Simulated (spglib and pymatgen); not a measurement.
A powder of CsCrCl3 is hexagonal.

Simulated powder pattern, Cu Kα, λ = 1.54184 Å (kinematic, ideal powder, no thermal factors, no anomalous dispersion; the 18 strongest lines at most, above 1 %, up to 2θ = 90°):

| 2θ (°) | I/Imax (%) |
|---|---|
| 19.96 | 54 |
| 24.11 | 53 |
| 27.91 | 6.8 |
| 28.84 | 17 |
| 31.49 | 100 |
| 32.13 | 19 |
| 40.05 | 13 |
| 40.57 | 34 |
| 42.41 | 11 |
| 47.74 | 20 |
| 49.37 | 25 |
| 52.80 | 20 |
| 53.77 | 9.2 |
| 58.19 | 12 |
| 59.74 | 13 |
| 65.74 | 7.0 |
| 81.08 | 11 |
| 81.09 | 11 |

Question: What lattice and cell parameters give these lines?

Answer: Centring P, a = 7.384 Å, b = 7.384 Å, c = 6.191 Å, α = 90.00°, β = 90.00°, γ = 120.00°. Lines: 19.96° (1 0 -1 1), 24.11° (1 1 -2 0), 27.91° (2 0 -2 0), 28.84° (0002), 31.49° (2 0 -2 1), 32.13° (1 0 -1 2), 40.05° (2 1 -3 1), 40.57° (2 0 -2 2), 42.41° (3 0 -3 0), 47.74° (2 1 -3 2), 49.37° (2 2 -4 0), 52.80° (2 0 -2 3), 53.77° (3 1 -4 1), 58.19° (2 2 -4 2), 59.74° (4 0 -4 1), 65.74° (4 0 -4 2), 81.08° (4 2 -6 1), 81.09° (2 2 -4 4). The structure behind the pattern has space group P6₃mc (No. 186); the lines alone need not fix it.

Coordinates from mp-610955 of the Materials Project (computed, not measured). Analysis: spglib and pymatgen, 0.01 Å.
